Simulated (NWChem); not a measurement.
# C$_{3}$H$_{4}$F$_{2}$Si; SMILES FC=C=C[SiH2]F

```xyz
10

F     -0.4256    -3.1735     0.0877
C      0.4361    -2.2061     0.4049
C      0.4670    -1.0436    -0.2015
C      0.4952     0.1484    -0.7471
Si    -0.5554     1.5360    -0.0692
F      0.4140     2.7427     0.4336
H      1.1235    -2.4747     1.2132
H      1.1339     0.3189    -1.6271
H     -1.4272     2.0990    -1.1374
H     -1.3395     1.0376     1.0903
```
Atoms are numbered in this order, from 1.

Program: NWChem. Geometry: optimised at PBE0/def2-SVP. Total energies compare along this basis series because the functional is fixed.

```csv
level,basis functions,energy (Ha),highest occupied level (eV),orbital gap (eV),dipole (D)
TPSS/def2-SVP,108,-605.6137,…,4.08,0.51
TPSS/def2-SVPD,162,-605.6401,-6.35,4.07,0.49
TPSS/def2-TZVP,216,-606.0968,-6.27,4.04,0.51
TPSS/def2-TZVPP,253,-606.0981,-6.27,4.03,0.49
```

Question: Some entries are withheld; supply them.

Answer: 
- TPSS/def2-SVP, highest occupied level (eV): -6.14
